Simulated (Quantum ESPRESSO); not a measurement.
**Quantum ESPRESSO run on Na (Im-3m, 1 atom in the cell): self-consistent single point**

Method: PBE, PseudoDojo stringent norm-conserving (PBE) pseudopotentials (plane waves; Quantum ESPRESSO).

Input:

```fortran
&CONTROL
 calculation = 'scf'
 prefix = 'pwscf'
 outdir = './out'
 pseudo_dir = './'
 tprnfor = .true.
 tstress = .true.
/
&SYSTEM
 ibrav = 3
 A = 4.281300000
 nat = 1
 ntyp = 1
 ecutwfc = 90
 occupations = 'smearing'
 smearing = 'fermi-dirac'
 degauss = 0.0073499
/
&ELECTRONS
 conv_thr = 1.0d-9
/
ATOMIC_SPECIES
Na    22.9898  Na.upf
ATOMIC_POSITIONS {bohr}
Na    0.000000000    0.000000000    0.000000000
K_POINTS {automatic}
11 11 11  0 0 0
```

Output, abridged:

```
     G-vector sticks info
     --------------------
     sticks:   dense  smooth     PW     G-vecs:    dense   smooth      PW
     Sum        1335    1335    387                30669    30669    4753

     bravais-lattice index     =            3
     lattice parameter (alat)  =       8.0905  a.u.
     unit-cell volume          =     264.7851 (a.u.)^3
     number of atoms/cell      =            1
     number of atomic types    =            1
     number of electrons       =         9.00
     number of Kohn-Sham states=            9
     kinetic-energy cutoff     =      90.0000  Ry
     charge density cutoff     =     360.0000  Ry
     scf convergence threshold =      1.0E-09
     mixing beta               =       0.7000
     number of iterations used =            8  plain     mixing
     Exchange-correlation= PBE
                           (   1   4   3   4   0   0   0)

     crystal axes: (cart. coord. in units of alat)
               a(1) = (   0.500000   0.500000   0.500000 )
               a(2) = (  -0.500000   0.500000   0.500000 )
               a(3) = (  -0.500000  -0.500000   0.500000 )

     reciprocal axes: (cart. coord. in units 2 pi/alat)
               b(1) = (  1.000000  0.000000  1.000000 )
               b(2) = ( -1.000000  1.000000  0.000000 )
               b(3) = (  0.000000 -1.000000  1.000000 )

     ./Na.upf
     Pseudo is Norm-conserving, Zval =  9.0
     Using radial grid of 1992 points,  4 beta functions with:

     atomic species   valence    mass     pseudopotential
     Na                9.00    22.98980     Na( 1.00)

     48 Sym. Ops., with inversion, found

   Cartesian axes

     site n.     atom                  positions (alat units)
         1        Na     tau(   1) = (   0.0000000   0.0000000   0.0000000  )

     number of k points=    56  Fermi-Dirac smearing, width (Ry)=  0.0073
                       cart. coord. in units 2pi/alat
        k(    1) = (   0.0000000   0.0000000   0.0000000), wk =   0.0015026
        k(    2) = (   0.0000000  -0.0909091   0.0909091), wk =   0.0180316
        k(    3) = (   0.0000000  -0.1818182   0.1818182), wk =   0.0180316
   [... 53 lines left out ...]

     Dense  grid:    30669 G-vectors     FFT dimensions: (  45,  45,  45)

     Initial potential from superposition of free atoms

     starting charge       8.9937, renormalised to       9.0000

     Self-consistent Calculation

     iteration #  1     ecut=    90.00 Ry     beta= 0.70
     Davidson diagonalization with overlap
     ethr =  1.00E-02,  avg # of iterations =  5.8

     Threshold (ethr) on eigenvalues was too large:
     Diagonalizing with lowered threshold

     Davidson diagonalization with overlap
     ethr =  9.42E-06,  avg # of iterations =  5.7

     total energy              =     -91.42856035 Ry
     estimated scf accuracy    <       0.00086653 Ry

     iteration #  2     ecut=    90.00 Ry     beta= 0.70
     Davidson diagonalization with overlap
     ethr =  9.63E-06,  avg # of iterations =  1.7

     total energy              =     -91.42865639 Ry
     estimated scf accuracy    <       0.00007398 Ry

     iteration #  3     ecut=    90.00 Ry     beta= 0.70
     Davidson diagonalization with overlap
     ethr =  8.22E-07,  avg # of iterations =  1.0

     total energy              =     -91.42865983 Ry
     estimated scf accuracy    <       0.00000356 Ry

     iteration #  4     ecut=    90.00 Ry     beta= 0.70
     Davidson diagonalization with overlap
     ethr =  3.96E-08,  avg # of iterations =  1.0

     total energy              =     -91.42866000 Ry
     estimated scf accuracy    <       0.00000002 Ry

     iteration #  5     ecut=    90.00 Ry     beta= 0.70
     Davidson diagonalization with overlap
     ethr =  2.61E-10,  avg # of iterations =  2.0

     total energy              =     -91.42866000 Ry
     estimated scf accuracy    <          5.0E-09 Ry

     iteration #  6     ecut=    90.00 Ry     beta= 0.70
     Davidson diagonalization with overlap
     ethr =  5.53E-11,  avg # of iterations =  2.0

     End of self-consistent calculation

          k = 0.0000 0.0000 0.0000 (  3805 PWs)   bands (ev):

   -51.5996 -23.5142 -23.5142 -23.5142  -1.7105  12.8594  12.8594  12.8595
    13.8128

          k = 0.0000-0.0909 0.0909 (  3851 PWs)   bands (ev):

   -51.5994 -23.5165 -23.5150 -23.5142  -1.5708  11.1757  12.0650  12.3030
    12.8381

   [... 54 blocks of this kind left out ...]

     the Fermi energy is     1.4718 ev

!    total energy              =     -91.42866000 Ry
     estimated scf accuracy    <          3.2E-11 Ry
     smearing contrib. (-TS)   =      -0.00106257 Ry
     internal energy E=F+TS    =     -91.42759743 Ry

     The total energy is F=E-TS. E is the sum of the following terms:
     one-electron contribution =     -82.41012552 Ry
     hartree contribution      =      41.12724438 Ry
     xc contribution           =     -13.70957931 Ry
     ewald contribution        =     -36.43513698 Ry

     convergence has been achieved in   6 iterations

     Forces acting on atoms (cartesian axes, Ry/au):

     atom    1 type  1   force =     0.00000000    0.00000000    0.00000000

     Total force =     0.000000     Total SCF correction =     0.000000

          total   stress  (Ry/bohr**3)                   (kbar)     P=       -4.02
  -0.00002730  -0.00000000   0.00000000           -4.02       -0.00        0.00
  -0.00000000  -0.00002730  -0.00000000           -0.00       -4.02       -0.00
   0.00000000  -0.00000000  -0.00002730            0.00       -0.00       -4.02

   JOB DONE.
```

The run converged in 6 iterations.

The starting cell has typed, rounded lattice constants, without a prior relaxation at this level. Its lattice was rescaled by up to half a per cent.
